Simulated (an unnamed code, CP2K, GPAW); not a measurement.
## One structure in several programs: Li3Au (P1, 4 atoms in the cell)

Self-consistent single point.

```
CELL_PARAMETERS angstrom
     -2.02605     2.02605     3.80107
      2.02605    -2.02605     3.80107
      2.02605     2.02605    -3.80107
ATOMIC_POSITIONS crystal
  Li 0.74565 0.25446 0.48761
  Li 0.25162 0.74333 0.51199
  Li 0.51140 0.48653 0.99109
  Au 0.99133 0.01568 0.00931
```

Shared settings, as the unnamed code writes them: kpoints.mp_grid.grid = 7 7 8; scf.occupations.method = gaussian; scf.occupations.width = 0.1 eV. Potentials and cutoffs stand in the table.

| code | model | pressure (GPa) | largest force (eV/Å) | cutoff |
|---|---|---|---|---|
| unnamed code | LDA (PW92), PAW files made with PBE | -3.17 | 0.213 | default |
| CP2K | LDA (Pade form), GPW, DZVP-MOLOPT-SR-GTH basis, GTH-PADE potentials (GTH_POTENTIALS) | -2.12 | 0.242 | grid 500 Ry |
| GPAW | LDA (Perdew-Wang 92), GPAW PAW datasets LDA (gpaw-data 1.0.1) | -2.65 | 0.219 | 550 eV |

Size of the force on each atom (eV/Å): Sizes of forces hide their directions.

```csv
code,Li1,Li2,Li3,Au4
unnamed code,0.177,0.213,0.160,0.194
CP2K,0.202,0.242,0.190,0.231
GPAW,0.182,0.219,0.169,0.210
```

On the unnamed code's run: spin-orbit coupling is off.

The spread over the programs that give each value: pressure within 1.05 GPa; largest force within 0.029 eV/Å.

CP2K uses small atom-centred bases, whose incompleteness enters pressures, forces and empty levels differently from a plane-wave cutoff. The unnamed code's pressure is given at a fixed set of plane waves, as the other plane-wave codes print theirs.

The starting cell comes from a database of computed structures (which also holds hypothetical and non-ambient phases and stackings), without a prior relaxation at this level. Its atoms were displaced at random from the sites of space group no. 139.

Keys are those of the unnamed code.
